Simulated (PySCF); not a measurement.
Gas-phase reaction: TeO2 + 3 F2 ⇌ TeF4 + 2 FO

Computed with PySCF (xtb for GFN2) and rigid-rotor harmonic-oscillator thermochemistry at 1 bar. † marks an energy on the PBE0/def2-TZVP geometry and frequencies; other levels use their own. MP2 freezes the core. Open shells (unrestricted): FO (multiplicity 2, electronic degeneracy 4); the rest are closed-shell singlets. GFN2 has no spin-polarisation term. Spin-orbit splitting is ignored; it lowers the true energy and changes the entropy of FO. B3LYP is the form with VWN-RPA correlation. Te: scalar-relativistic def2 core potential, no spin-orbit coupling. MP2 isn't extrapolated to the basis-set limit; its ΔH°(298 K) is -600.2 kJ in def2-SVP and -595.6 kJ in def2-TZVPP. The harmonic model lacks anharmonicity and excited electronic states, which grow with temperature; levels with a mode under 35 cm⁻¹ are left out. Warning, point group unlike the PBE0 one: TeF4 (GFN2-xTB).

ΔH° and ΔS° at 298 K: B3LYP/def2-TZVP† -699 kJ, -116 J/K; GFN2-xTB -359 kJ, -115 J/K; HF/def2-TZVP† -990 kJ, -116 J/K; MP2/def2-SVP† -600 kJ, -116 J/K.

Problem. With the heat capacities included, give log10 K (1 bar) at 600, 1200, 1600, 1800, 2000 K from B3LYP/def2-TZVP†, GFN2-xTB, HF/def2-TZVP†, MP2/def2-SVP†.

Solution. 
| T (K) | B3LYP/def2-TZVP† | GFN2-xTB | HF/def2-TZVP† | MP2/def2-SVP† |
|---|---|---|---|---|
| 600 | 54.9 | 25.4 | 80.2 | 46.3 |
| 1200 | 24.8 | 10.0 | 37.5 | 20.5 |
| 1600 | 17.4 | 6.2 | 26.8 | 14.1 |
| 1800 | 14.9 | 5.0 | 23.3 | 12.0 |
| 2000 | 12.9 | 4.0 | 20.5 | 10.3 |
